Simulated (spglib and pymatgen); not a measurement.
Simulated powder pattern, Cu Kα, λ = 1.54184 Å (kinematic, ideal powder, no thermal factors, no anomalous dispersion; the 14 strongest lines at most, above 1 %, up to 2θ = 90°):

| 2θ (°) | I/Imax (%) |
|---|---|
| 15.60 | 25 |
| 22.13 | 38 |
| 27.19 | 100 |
| 38.83 | 87 |
| 42.08 | 87 |
| 45.14 | 72 |
| 53.50 | 28 |
| 63.41 | 18 |
| 65.75 | 44 |
| 72.53 | 26 |
| 79.06 | 29 |
| 81.20 | 18 |
| 83.33 | 14 |
| 89.68 | 22 |

### Question
Pick the candidate that matches the pattern.
A) CaSi7Ir3, R-3c, hexagonal axes (No. 167), a = b = 7.6386 Å, c = 20.1323 Å, α = β = 90.00°, γ = 120.00°
B) Sc2Co3Si5, C2/c (No. 15), a = 10.4740 Å, b = 11.2210 Å, c = 5.3472 Å, α = γ = 90.00°, β = 118.03°
C) ScSi7Rh3, R-3c, hexagonal axes (No. 167), a = b = 7.5682 Å, c = 19.8195 Å, α = β = 90.00°, γ = 120.00°
D) Sc4Si6Ir7, Im-3m (No. 229), a = b = c = 8.0341 Å, α = β = γ = 90.00°

### Answer
D, Sc4Si6Ir7, Im-3m (No. 229), a = b = c = 8.0341 Å, α = β = γ = 90.00°

Other candidates: Sc2Co3Si5, DFT-relaxed, Materials Project mp-1189235; CaSi7Ir3, DFT-relaxed, Materials Project mp-1191649; ScSi7Rh3, DFT-relaxed, Materials Project mp-13619.

Structure: Materials Project mp-1189689, relaxed with DFT. By spglib and pymatgen, symprec 0.01 Å.
